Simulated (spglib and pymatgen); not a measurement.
**TbAsSe in Pnma**

Space group Pnma (No. 62); a = 17.5517 Å, b = 3.9054 Å, c = 3.9492 Å, α = β = γ = 90.00°

```csv
atom,site,symmetry,x,y,z
Tb,4c,.m.,0.3602,0.2500,0.2682
As,4c,.m.,0.0020,0.7500,0.2920
Se,4c,.m.,0.1873,0.2500,0.2658
```

### Question
Do the factor-group analysis of the Γ-point phonons.

### Answer
Point group mmm, 12 atoms in the primitive cell, 36 modes. Γ = 6Ag + 3B1g + 6B2g + 3B3g + 3Au + 6B1u + 3B2u + 6B3u. Acoustic: B1u + B2u + B3u. IR active: 5B1u + 2B2u + 5B3u. Raman active: 6Ag + 3B1g + 6B2g + 3B3g. Silent: 3Au. (Labels as in phonopy's character tables, standard setting.)

Structure: Materials Project mp-1102476, relaxed with DFT. By spglib and pymatgen, symprec 0.01 Å.
